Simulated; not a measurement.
# What SiPb2 (model cell, started as cuprite) distorts into, part 2 of 2

Aim: this structure of SiPb2 (model cell, started as cuprite) is to be tested for unstable modes, and one is followed downhill.

DFT PBE, scalar-relativistic, plane waves, PAW.

So far, highest frequency on the path or at a solved wavevector (cm⁻¹): step 2 (response at finite wavevector) 262. Also lowest frequency on the path (cm⁻¹): step 2 -67.9.

The structure was built from a prototype and need not be the compound's stable phase.

### Step 4. The mode frozen in, largest atomic shift 0.6 Å

The atoms are moved along the unstable eigenvector, the largest shift by 0.6 Å, with the cell fixed.

input.yaml

```yaml
crystal:
  lattice:
    - [6.1481006399, 6.1481006399, 0.0]
    - [6.1481006399, 0.0, 6.1481006399]
    - [6.1481006399, 0.0, -6.1481006399]
  atoms:
    - { symbol: Si, position: [0.0563442568, 0.9718278716, 1.0281721284] }
    - { symbol: Si, position: [-0.0563442568, 0.5281721284, 0.4718278716] }
    - { symbol: Si, position: [0.5563442568, 0.2218278716, 0.7781721284] }
    - { symbol: Si, position: [0.4436557432, 0.7781721284, 0.2218278716] }
    - { symbol: Pb, position: [0.2393742944, 0.1552856894, 0.8447143106] }
    - { symbol: Pb, position: [0.2606257056, 0.5947143106, 0.4052856894] }
    - { symbol: Pb, position: [0.7893199677, 0.1053400162, 0.8946599838] }
    - { symbol: Pb, position: [0.7106800323, 0.6446599838, 0.3553400162] }
    - { symbol: Pb, position: [0.2393742944, 0.6053400162, 0.8447143106] }
    - { symbol: Pb, position: [0.2606257056, 0.1446599838, 0.4052856894] }
    - { symbol: Pb, position: [0.6894286211, 0.1552856894, 0.3946599838] }
    - { symbol: Pb, position: [0.8105713789, 0.5947143106, 0.8553400162] }
kpoints:
  mp_grid: { grid: [6, 6, 6] }
hamiltonian:
  xc: pbe
scf:
  occupations: { method: methfessel_paxton, width: 0.2 }
output:
  forces: true
  stress: true
  eigenvalues: true
```

The run is started by

```console
$ dft run input.yaml --threads 8 --pin off --max-ram 14336MiB --backend cpu --events-out ev --progress --plain --runs-dir out
```

Numbers of over 12 decimals in the logs are rounded to 6 here.

The program printed:

```text
[...]
Crystal: 12 atoms, lattice volume = 464.786 Å³
Basis set: ecut = 420 eV, 9185 PW (Γ), exchange–correlation on 120×120×120 points (8 copies of the dense FFT grid, shifted against one another)
Bands: 77, of which v1, the nominal top of the filled ones, is band 64 counted from 1 (63 counted from 0)
Symmetry: 12 space group operations
[...]
k-points: 32 of 216
[...]
k-point 0: bands = [... 60 lower, 5.4019, 5.6745, 5.6745, 5.8681, 6.4235, 6.4235, 6.4466, 6.4466, ... 9 higher]
  k-point 1: bands = [... 60 lower, 5.3285, 5.5161, 5.6663, 5.7449, 6.0325, 6.2346, 6.5565, 6.6123, ... 9 higher]
  k-point 2: bands = [... 60 lower, 5.0744, 5.1099, 5.4837, 5.6626, 5.6850, 5.9234, 6.3798, 6.5720, ... 9 higher]
  k-point 31: bands = [... 60 lower, 4.7713, 4.7713, 5.0089, 5.0089, 5.6652, 5.8103, 5.8302, 5.8302, ... 9 higher]
[key lines of the parts left out:]
SCF converged after 9 iterations
Free energy (F): -97786.008653 eV
Fermi energy:    5.512476 eV
P = ⅓ Tr σ = -1.6784 GPa (-16.784 kbar)
```

Wall time 17 s (8 threads of Arm Neoverse N1, shared host); peak memory 2.2 GiB; 2.2 min of CPU time.

This step gave:

```yaml
pressure: -1.678 GPa
energy_from_the_undistorted_cell: -106.1 meV/atom
```

The energy, extrapolated to zero smearing, is -106.11 meV/atom against the undistorted cell.

The run ends at a pressure of -1.68 GPa, with forces up to 1.6 eV/Å.

### Step 5. Energy along the mode, all amplitudes (two of the runs are shown above)

An imaginary frequency means negative curvature, so the energy should fall and then rise again as anharmonic terms take over.

Numbers from this step:

- depth at the lowest point sampled: 106.1 meV/atom
- largest atomic shift at that point: 0.6 Å

Table of energy from the parent by largest atomic shift:

```
largest atomic shift (Å)  energy from the parent (meV/atom)
                   0.000                                  0
                   0.040                             -0.791
                   0.080                              -3.12
                   0.140                              -9.39
                   0.220                              -23.2
                   0.320                              -48.0
                   0.450                              -81.3
                   0.600                               -106
```

Displacement at unit largest shift by atom:

```
atom   x (Å)   y (Å)   z (Å)   size
 Si1   0.577   0.577  -0.577  0.999
 Si2  -0.577  -0.577   0.577  0.999
 Si3   0.577   0.577  -0.577  0.999
 Si4  -0.577  -0.577   0.577  0.999
 Pb5  -0.109  -0.109   0.621  0.640
 Pb6   0.109   0.109  -0.621  0.640
 Pb7   0.403   0.403  -0.403  0.698
 Pb8  -0.403  -0.403   0.403  0.698
 Pb9  -0.621  -0.109   0.109  0.640
Pb10   0.621   0.109  -0.109  0.640
Pb11  -0.109  -0.621   0.109  0.640
Pb12   0.109   0.621  -0.109  0.640
```

The lowest of the steps tried is the last one, at 0.6 Å, 106 meV/atom below the parent; the bottom of the well need not coincide with a step.

### Step 6. Relaxing from the distorted cell

Starting from the lowest point found, all atoms and the cell are let go, so that strain and other modes of the same symmetry can join in.

Changes to input.yaml since step 4:

```diff
@@ -28 +28,6 @@
   eigenvalues: true
+relax:
+  adjacent_minimum: "off"
+  f_tol: 0.002
+  max_steps: 120
+  cell: { stress_tol: 0.03 }
```

The program printed:

```text
[...]
Crystal: 12 atoms, lattice volume = 464.786 Å³
Basis set: ecut = 420 eV, 9185 PW (Γ), exchange–correlation on 120×120×120 points (8 copies of the dense FFT grid, shifted against one another)
Bands: 77, of which v1, the nominal top of the filled ones, is band 64 counted from 1 (63 counted from 0)
Symmetry: 12 space group operations
[...]
k-points: 32 of 216
[...]
SCF iter   1: F=—  HF=-97786.004124 eV  |F-HF|=—  |Δ(HF+E_count)|=         —  Δρ=1.98e-3  dr2=3.73e-2  ethr=1.77e-3  ⟨swp⟩=7.4  Hψ=10268  notcnv=0
[...]
SCF iter   9: F=-97786.008653 eV  HF=-97786.008653 eV  |F-HF|=2.20e-9  |Δ(HF+E_count)|=   2.95e-8  S|Δr|=    0.00e0  Δρ=1.10e-6  dr2=1.45e-8  ethr=7.81e-11  ⟨swp⟩=4.9  Hψ=7659  notcnv=0
SCF 1 converged in 9 iterations: F = -97786.008653 eV  dr2 = 1.45e-8
[...]
relax step   1: F+E_penalty+E_count = -97786.00865288 eV  Δ(F+E_penalty+E_count) = +0.000e0 eV  max|allowed force component| = 9.432e-1 eV/Å  Δτ_max = 0.0000 Å  P = -1.678 GPa  Ω = 464.786 Å³  (9 SCF iters, dr2 threshold 1.00e-7 eV, accepted)
Crystal: 12 atoms, lattice volume = 424.215 Å³
Basis set: ecut = 420 eV, 8339 PW (Γ), exchange–correlation on 120×120×120 points (8 copies of the dense FFT grid, shifted against one another)
[...]
SCF iter   7: F=-97786.765191 eV  HF=-97786.765191 eV  |F-HF|=1.66e-7  |Δ(HF+E_count)|=   4.85e-7  S|Δr|=    0.00e0  Δρ=6.61e-6  dr2=2.47e-7  ethr=9.37e-10  ⟨swp⟩=9.5  Hψ=11601  notcnv=0
SCF 2 converged in 7 iterations: F = -97786.765191 eV  dr2 = 2.47e-7
[...]
relax step   2: F+E_penalty+E_count = -97786.76519080 eV  Δ(F+E_penalty+E_count) = -7.565e-1 eV  max|allowed force component| = 5.421e-1 eV/Å  Δτ_max = 0.1949 Å  P = +0.352 GPa  Ω = 424.215 Å³  energy of the carried Pulay correction = +3.972e-3 eV  (7 SCF iters, dr2 threshold 1.20e-6 eV, accepted)
Crystal: 12 atoms, lattice volume = 420.293 Å³
Basis set: ecut = 420 eV, 8177 PW (Γ), exchange–correlation on 120×120×120 points (8 copies of the dense FFT grid, shifted against one another)
[...]
SCF iter   7: F=-97787.069784 eV  HF=-97787.069784 eV  |F-HF|=3.07e-7  |Δ(HF+E_count)|=   3.53e-6  S|Δr|=    0.00e0  Δρ=9.24e-6  dr2=7.16e-7  ethr=9.37e-10  ⟨swp⟩=9.4  Hψ=12527  notcnv=0
SCF 3 converged in 7 iterations: F = -97787.069784 eV  dr2 = 7.16e-7
relax step   3: F+E_penalty+E_count = -97787.06978392 eV  Δ(F+E_penalty+E_count) = -3.046e-1 eV  max|allowed force component| = 4.635e-1 eV/Å  Δτ_max = 0.1945 Å  P = -0.319 GPa  Ω = 420.293 Å³  energy of the carried Pulay correction = +4.375e-3 eV  (7 SCF iters, dr2 threshold 1.20e-6 eV, accepted)
[... from here on, the SCF cycles and remarks between the steps are left out ...]
relax step   4: F+E_penalty+E_count = -97787.42769815 eV  Δ(F+E_penalty+E_count) = -3.579e-1 eV  max|allowed force component| = 6.695e-1 eV/Å  Δτ_max = 0.1945 Å  P = -0.333 GPa  Ω = 410.610 Å³  energy of the carried Pulay correction = +5.386e-3 eV  (7 SCF iters, dr2 threshold 1.20e-6 eV, accepted)
relax step   5: F+E_penalty+E_count = -97787.94424588 eV  Δ(F+E_penalty+E_count) = -5.165e-1 eV  max|allowed force component| = 8.917e-1 eV/Å  Δτ_max = 0.1947 Å  P = -0.287 GPa  Ω = 402.347 Å³  energy of the carried Pulay correction = +6.267e-3 eV  (7 SCF iters, dr2 threshold 1.20e-6 eV, accepted)
relax step   6: F+E_penalty+E_count = -97788.40673186 eV  Δ(F+E_penalty+E_count) = -4.625e-1 eV  max|allowed force component| = 4.152e-1 eV/Å  Δτ_max = 0.1902 Å  P = +0.094 GPa  Ω = 395.408 Å³  energy of the carried Pulay correction = +7.020e-3 eV  (7 SCF iters, dr2 threshold 1.20e-6 eV, accepted)
relax step   7: F+E_penalty+E_count = -97788.67215205 eV  Δ(F+E_penalty+E_count) = -2.654e-1 eV  max|allowed force component| = 1.537e-1 eV/Å  Δτ_max = 0.2000 Å  P = +0.059 GPa  Ω = 394.315 Å³  energy of the carried Pulay correction = +7.140e-3 eV  (7 SCF iters, dr2 threshold 1.20e-6 eV, accepted)
relax step   8: F+E_penalty+E_count = -97788.75500278 eV  Δ(F+E_penalty+E_count) = -8.285e-2 eV  max|allowed force component| = 3.809e-2 eV/Å  Δτ_max = 0.2000 Å  P = +0.125 GPa  Ω = 396.114 Å³  energy of the carried Pulay correction = +6.943e-3 eV  (7 SCF iters, dr2 threshold 1.20e-6 eV, accepted)
relax step   9: F+E_penalty+E_count = -97788.75606156 eV  Δ(F+E_penalty+E_count) = -1.059e-3 eV  max|allowed force component| = 4.656e-2 eV/Å  Δτ_max = 0.0658 Å  P = -0.033 GPa  Ω = 396.799 Å³  energy of the carried Pulay correction = +6.868e-3 eV  (7 SCF iters, dr2 threshold 1.93e-7 eV, accepted)
relax step  10: F+E_penalty+E_count = -97788.76202837 eV  Δ(F+E_penalty+E_count) = -5.967e-3 eV  max|allowed force component| = 7.197e-3 eV/Å  Δτ_max = 0.0148 Å  P = -0.005 GPa  Ω = 397.441 Å³  energy of the carried Pulay correction = +6.798e-3 eV  (6 SCF iters, dr2 threshold 1.55e-7 eV, accepted)
relax step  11: F+E_penalty+E_count = -97788.76204951 eV  Δ(F+E_penalty+E_count) = -2.114e-5 eV  max|allowed force component| = 5.534e-3 eV/Å  Δτ_max = 0.0066 Å  P = -0.014 GPa  Ω = 397.506 Å³  energy of the carried Pulay correction = +6.791e-3 eV  (7 SCF iters, dr2 threshold 3.24e-9 eV, accepted)
relax step  12: F+E_penalty+E_count = -97788.76212484 eV  Δ(F+E_penalty+E_count) = -7.534e-5 eV  max|allowed force component| = 7.626e-4 eV/Å  Δτ_max = 0.0025 Å  P = +0.003 GPa  Ω = 397.271 Å³  energy of the carried Pulay correction = +6.817e-3 eV  (6 SCF iters, dr2 threshold 1.91e-9 eV, accepted)
Basis set: ecut = 420 eV, 7817 PW (Γ), exchange–correlation on 120×108×120 points (8 copies of the dense FFT grid, shifted against one another)
[...]
SCF iter   6: F=-97788.757903 eV  HF=-97788.757903 eV  |F-HF|=4.37e-11  |Δ(HF+E_count)|=  5.82e-11  S|Δr|=    0.00e0  Δρ=4.65e-8  dr2=2.66e-11  ethr=1.00e-12  ⟨swp⟩=4.1  Hψ=7487  notcnv=0
SCF 13 converged in 6 iterations: F = -97788.757903 eV  dr2 = 2.66e-11
relax step  13: F+E_penalty+E_count = -97788.75790255 eV  Δ(F+E_penalty+E_count) = +4.222e-3 eV  max|allowed force component| = 7.581e-4 eV/Å  Δτ_max = 0.0000 Å  P = -0.007 GPa  Ω = 397.271 Å³  stress off target by 9.19e-3 GPa  SCF on the basis re-selected at this cell (its energy is not comparable with the rows above)  (6 SCF iters)
basis re-selected at this cell: Δ(F+E_penalty+E_count) = +4.222e-3 eV, ΔP = -0.010 GPa vs the last step (what re-selecting the basis moved, of the pressure what is left beyond the Pulay correction that the steps carried, after the strain that the cell walked since its last selection, with what the two solves' SCF thresholds leave and, on support functions, any second-order correction that the steps lacked; it is no measure of the basis error at this ecutwfc). The dense FFT grid was sized anew with the basis: this SCF ran on 60×54×60 points, the steps before it on 60×60×60, so part of this shift can come from that change (see relax.cell in the input reference). [rest of the remark cut]
SCF converged after 6 iterations
[...]
Free energy (F): -97788.757903 eV
[...]
Internal energy: -97788.757033 eV  (E = F + TS)
E sigma→0 (E₀):  -97788.757685 eV
Entropy (-TS):   -0.000869 eV (-0.072 meV/atom)
Fermi energy:    7.117586 eV
[...]
--- Forces (eV/Å), atoms counted from 1 ---
  atom   1  Si     0.00075806     0.00075806    -0.00075806
  atom   2  Si     0.00020392     0.00020392    -0.00020392
  atom   3  Si    -0.00020392    -0.00020392     0.00020392
  atom   4  Si    -0.00075806    -0.00075806     0.00075806
  atom   5  Pb    -0.00004589    -0.00004589     0.00017846
  atom   6  Pb     0.00004589     0.00004589    -0.00017846
  atom   7  Pb     0.00009078     0.00009078    -0.00009078
  atom   8  Pb    -0.00009078    -0.00009078     0.00009078
  atom   9  Pb    -0.00017846    -0.00004589     0.00004589
  atom  10  Pb     0.00017846     0.00004589    -0.00004589
  atom  11  Pb    -0.00004589    -0.00017846     0.00004589
  atom  12  Pb     0.00004589     0.00017846    -0.00004589
  max |Σ_I F_I| component: 3.70e-17 eV/Å
--- Stress (GPa, compression-positive) ---
       -0.006991       0.002203      -0.002203
        0.002203      -0.006991      -0.002203
       -0.002203      -0.002203      -0.006991
  P = ⅓ Tr σ = -0.0070 GPa (-0.070 kbar)
--- Band table (eV; the first three rows and the last of 32) ---
  k-point 0: bands = [... 60 lower, 7.1500, 7.5044, 7.5044, 7.5136, 7.5136, 7.8746, 8.3134, 8.3637, ... 9 higher]
  k-point 1: bands = [... 60 lower, 6.8188, 7.1837, 7.3057, 7.4384, 7.8713, 7.8983, 8.0004, 8.3322, ... 9 higher]
  k-point 2: bands = [... 60 lower, 6.4095, 6.4379, 7.1661, 7.1888, 7.5862, 8.0578, 8.1182, 8.1995, ... 9 higher]
  k-point 31: bands = [... 60 lower, 5.9153, 5.9153, 7.0492, 7.0492, 7.2750, 7.2750, 7.5474, 8.2095, ... 9 higher]
--- Relaxed structure (12 steps of the walk, 12 accepted, 1 SCFs on fresh bases) ---
  F+E_penalty+E_count = -97788.75790255 eV   max|allowed force component| = 7.581e-4 eV/Å   (the final SCF, on the basis selected at the relaxed cell)
  cell:  # Å, volume = 397.2711 Å³
    - [5.998517, 5.998517, -0.319057]
    - [5.679460, 0.0, 5.679460]
    - [5.998517, 0.319057, -5.998517]
  atoms:
    - { symbol: Si, position: [0.143097, 0.928451, 1.071549] }
    - { symbol: Si, position: [-0.030595, 0.515297, 0.484703] }
    - { symbol: Si, position: [0.530595, 0.234703, 0.765297] }
    - { symbol: Si, position: [0.356903, 0.821549, 0.178451] }
    - { symbol: Pb, position: [0.212660, 0.159932, 0.840068] }
    - { symbol: Pb, position: [0.287340, 0.590068, 0.409932] }
    - { symbol: Pb, position: [0.787052, 0.106474, 0.893526] }
    - { symbol: Pb, position: [0.712948, 0.643526, 0.356474] }
    - { symbol: Pb, position: [0.212660, 0.627408, 0.840068] }
    - { symbol: Pb, position: [0.287340, 0.122592, 0.409932] }
    - { symbol: Pb, position: [0.680136, 0.159932, 0.372592] }
    - { symbol: Pb, position: [0.819864, 0.590068, 0.877408] }
```

Wall time 3.8 min (8 threads); peak memory 2.3 GiB; 30 min of CPU time.

Step by step:

```
step  energy less that of the first step (eV)  largest force component (eV/Å)  pressure (GPa)  volume (Å³)
   1                                   0.0000                          0.9432           -1.68       464.79
   2                                  -0.7565                          0.5421            0.35       424.22
   3                                  -1.0611                          0.4635           -0.32       420.29
   4                                  -1.4190                          0.6695           -0.33       410.61
   5                                  -1.9356                          0.8917           -0.29       402.35
   6                                  -2.3981                          0.4152            0.09       395.41
   7                                  -2.6635                          0.1537            0.06       394.32
   8                                  -2.7464                          0.0381            0.12       396.11
   9                                  -2.7474                          0.0466           -0.03       396.80
  10                                  -2.7534                          0.0072           -0.01       397.44
  11                                  -2.7534                          0.0055           -0.01       397.51
  12                                  -2.7535                          0.0008            0.00       397.27
 13*                                  -2.7493                          0.0008           -0.01       397.27
```

Relaxation steps marked * repeat the geometry before them on a plane-wave basis chosen anew for their cell, so energy and pressure can jump there.

The run keeps the 12 symmetry operations that it works with, so distortions that break them were not tested.

```
conventional cell, symmetrised  before   after   change
                         a (Å)   8.695   8.032   -7.6 %
                         b (Å)   8.695   8.032   -7.6 %
                         c (Å)  21.298  21.332   +0.2 %
              volume (Å³/atom)   38.73   33.11  -14.5 %
```

The atoms that moved most (Å, as changes of fractional coordinates times the final cell):

```
atom      dx      dy      dz  length
 Si1   0.534   0.534  -0.534   0.925
 Si4  -0.534  -0.534   0.534   0.925
 Si2   0.159   0.159  -0.159   0.275
 Si3  -0.159  -0.159   0.159   0.275
Pb12   0.162   0.063  -0.162   0.237
 Pb9  -0.063  -0.162   0.162   0.237
Pb10   0.063   0.162  -0.162   0.237
Pb11  -0.162  -0.063   0.162   0.237
```

The relaxed structure:

```xyz
12
Lattice="5.9985 5.9985 -0.3191 5.6795 0.0000 5.6795 5.9985 0.3191 -5.9985" Properties=species:S:1:pos:R:3 pbc="T T T"
Si   12.5592    1.2003   -1.2003
Si    5.6506   -0.0289    0.0289
Si    9.1064    3.4270   -3.4270
Si    7.8773    2.1978    3.4816
Pb    7.2231    1.5437   -4.1987
Pb    7.5339    1.8544    0.8006
Pb   10.6857    5.0062   -5.0062
Pb   10.0698    4.3904    1.2891
Pb    9.8781    1.5437   -1.5437
Pb    4.8789    1.8544   -1.8544
Pb    7.2231    4.1987   -1.5437
Pb   13.5324    5.1979   -2.1735
```

This step gave:

```yaml
pressure: -0.006991 GPa
volume_per_atom: 33.11 Å³
```

The distorted start has space group R-3m; the relaxation ends in R-3m.

### Step 7. Results

- unstable mode of the parent: q = (-0.5, -0.5, -0.5), 68i cm⁻¹
- depth at the lowest point sampled: 106 meV/atom
- largest atomic shift at that point: 0.6 Å
- space group reached (within 0.01 Å): R-3m
- energy gained over the parent (first relaxation, on the mesh of the frozen mode): 335 meV/atom
- volume per atom, phase reached: 33.1 Å³

Along this mode the structure falls into R-3m, 335 meV/atom below the parent. At the parent's cell the well is 106.1 meV/atom deep on the steps tried, with its lowest point at a shift of 0.6 Å. That is the last step tried, so the steps alone don't bracket the bottom of the well. Relaxing atoms and cell changes the gain by +229.04 meV/atom against the lowest step (energies at zero smearing). Most of the total comes from this relaxation. The modes of the phase reached were not computed on this path. Of the 6 patterns followed to their end from this parent, this one ends 105 meV/atom above the lowest, I4_1/amd. Each path keeps the symmetry of its pattern, so a lower phase may lie along a pattern not tried. With no gap, or one that is small against the smearing, the frequencies hang on the k mesh and the smearing, most of all near Kohn anomalies. The volume moved by more than a tenth on the k mesh of the start, so the energy gain is rough. Spin-orbit coupling is left out, which can matter for the heavy elements here. A phonon run warned that its eigensolver left some bands unconverged in a pass. The starting cell was built on a prototype and not taken from a measurement, so the phase need not exist.

[Logs are printed without paths, hosts, clocks, repeated set-up lines and the standing remarks that a program may print on its own settings, such as how far it seeks lower states.]

[Hosts, paths, dates, database ids (printed as entryN), source tags and the programs' standing remarks are cut or masked in the printed files.]
